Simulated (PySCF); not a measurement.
All values below come from PBE-D3(BJ)/def2-TZVP in PySCF. All species are isolated molecules in the gas phase. One relaxed conformer stands for a flexible species; it need not be the lowest. Excitations are Tamm–Dancoff values on a coarser integration grid. The basis has no diffuse functions, so Rydberg states are missing or too high.

Reference species (SMILES): `N[SiH2]N=[SiH2]` (neutral, multiplicity 1).

```yaml
HOMO–LUMO gap: 2.99 eV
brightest of the four lowest singlets (TDA): 4.72 eV
T1 excitation (TDA): 2.85 eV
```

Changed species: `[H]/N=[SiH]/N[SiH3]` (N–Si–N–Si torsion 180°).

Give the shifts of the HOMO–LUMO gap, brightest of the four lowest singlets (TDA) and T1 excitation (TDA).

the HOMO–LUMO gap rises by 1.35 eV, to 4.34 eV; the brightest of the four lowest singlets (TDA) increases by 0.57 eV, to 5.29 eV; the T1 excitation (TDA) increases by 0.85 eV, to 3.70 eV.
